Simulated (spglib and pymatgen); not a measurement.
EuCuSeF in P4/nmm

```cif
data_Cu2Eu2F2Se2
_chemical_formula_sum 'Eu2 Cu2 Se2 F2'
_space_group_name_H-M_alt 'P4/nmm :1'
_space_group_IT_number 129
_space_group_name_Hall 'P 4ab 2ab -1ab'
_cell_length_a 4.04465
_cell_length_b 4.04465
_cell_length_c 8.83025
_cell_angle_alpha 90.000
_cell_angle_beta 90.000
_cell_angle_gamma 90.000
loop_
_space_group_symop_operation_xyz
  'x, y, z'
  '-y+1/2, x+1/2, z'
  '-x, -y, z'
  'y+1/2, -x+1/2, z'
  'x+1/2, -y+1/2, -z'
  '-y, -x, -z'
  '-x+1/2, y+1/2, -z'
  'y, x, -z'
  '-x+1/2, -y+1/2, -z'
  'y, -x, -z'
  'x+1/2, y+1/2, -z'
  '-y, x, -z'
  '-x, y, z'
  'y+1/2, x+1/2, z'
  'x, -y, z'
  '-y+1/2, -x+1/2, z'
loop_
_atom_site_label
_atom_site_type_symbol
_atom_site_symmetry_multiplicity
_atom_site_Wyckoff_symbol
_atom_site_fract_x
_atom_site_fract_y
_atom_site_fract_z
_atom_site_occupancy
Eu1 Eu 2 c 0.50000 0.00000 0.33212 1
Cu1 Cu 2 a 0.00000 0.00000 0.00000 1
Se1 Se 2 c 0.00000 0.50000 0.17253 1
F1 F 2 b 0.50000 0.50000 0.50000 1
```

How many optical modes are there at Γ, of which symmetry, and which show in IR and Raman spectra?

Point group 4/mmm, 8 atoms in the primitive cell, 24 modes. Γ = 2A1g + 2B1g + 4Eg + 4A2u + 4Eu. Acoustic: A2u + Eu. IR active: 3A2u + 3Eu. Raman active: 2A1g + 2B1g + 4Eg. Silent: none. (Labels as in phonopy's character tables, standard setting.)

The structure is the DFT-relaxed one (GGA, GGA+U or r2SCAN) of Materials Project entry mp-21356. Analysis: spglib and pymatgen, 0.01 Å.
